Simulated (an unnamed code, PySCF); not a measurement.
Gas-phase reaction (SMILES): C[Si](N)(N)N + [H][H] (H2) → N[SiH](N)N + C (CH4); hydrogen cleaves one Si-C bond, a model of a ligand-exchange step.

Geometries: B3LYP-D3(BJ)/def2-TZVP minima from the unnamed code, one conformer each, not searched for the lowest. Correlated levels leave the core frozen unless marked. Spin-orbit coupling is left out. No relativistic terms. Basis-set limits of correlation are two-point, X^-3; Hartree-Fock from the larger set. [CCSD(T)-MP2]/basis is that difference in the basis named. Thermal terms are rigid-rotor harmonic-oscillator values from B3LYP-D3(BJ) frequencies (unnamed code or PySCF) at 298.15 K and 1 atm. 1 Eh = 627.5095 kcal/mol.

```csv
species,"E, RI-MP2/CBS(cc-pV(T+d)Z,cc-pV(Q+d)Z)+[CCSD(T)-MP2]/cc-pV(T+d)Z (unnamed code) (Eh)","E, PBE0-D4/def2-TZVPD (unnamed code + dftd4) (Eh)",H - E (Eh),G - E (Eh)
C[Si](N)(N)N,-496.77836,-497.13557,0.12547,0.08448
[H][H] (H2),-1.17529,-1.16831,0.01336,-0.00144
N[SiH](N)N,-457.50072,-457.83754,0.09539,0.05865
C (CH4),-40.46125,-40.47492,0.04840,0.02728
```

Task: Work out ΔE and ΔH, ΔG, ΔS and the equilibrium constant at 298.15 K at the first level, then ΔH at the second.

Result: 
1. ΔE = [(-457.50072) + (-40.46125)] - [(-496.77836) + (-1.17529)] = -0.00832 Eh = -5.2 kcal/mol at RI-MP2/CBS(cc-pV(T+d)Z,cc-pV(Q+d)Z)+[CCSD(T)-MP2]/cc-pV(T+d)Z.
2. The terms H - E add up to 0.00496 Eh, so ΔH = (-0.00832 + (0.00496))×627.5095 = -2.1 kcal/mol.
3. The terms G - E add up to 0.00289 Eh, so ΔG = -3.4 kcal/mol, and ΔS = (0.00496 - (0.00289))×627509.5/298.15 = 4.4 cal/(mol K).
4. log10 K = -ΔG/(RT ln 10) = 2.5, with RT ln 10 = 1.3642 kcal/mol.
5. At PBE0-D4/def2-TZVPD the same steps give ΔE = -5.4 and ΔH = -2.3 kcal/mol, a shift of -0.2 from the first level.
6. These values are not checked against measurement here, since the tables used lack a sound gas-phase enthalpy of formation for at least one species.
